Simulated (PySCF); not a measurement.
Gas-phase reaction: GeH₂ + 4 H₂O = Ge(OH)₄ + 6 H

Energies from PySCF, thermal terms from the rigid-rotor harmonic-oscillator model, ideal gas at 1 bar. † marks an energy on the PBE0/def2-TZVP geometry and frequencies; other levels use their own. Open shells (unrestricted): H (multiplicity 2); the rest are closed-shell singlets. Ge: all electrons, no relativistic terms. GeH₂, Ge(OH)₄: computed as isolated molecules; such fragments, hydroxides, amides, oligomers or adducts are transient or little studied in the gas.

PBE/def2-TZVP† gives ΔH°(298 K) = 951 kJ.

Q: What do PBE0/def2-SVP†, ωB97X-V/def2-TZVP†, PBE0/def2-TZVP give?

A: PBE0/def2-SVP†: 908 kJ; ωB97X-V/def2-TZVP†: 946 kJ; PBE0/def2-TZVP: 943 kJ. For scale, ΔH°(298 K) is 951 kJ at this level, 976 kJ at ωB97M-V/def2-TZVP†, and runs from 674 to 1249 kJ over the 20 levels computed.
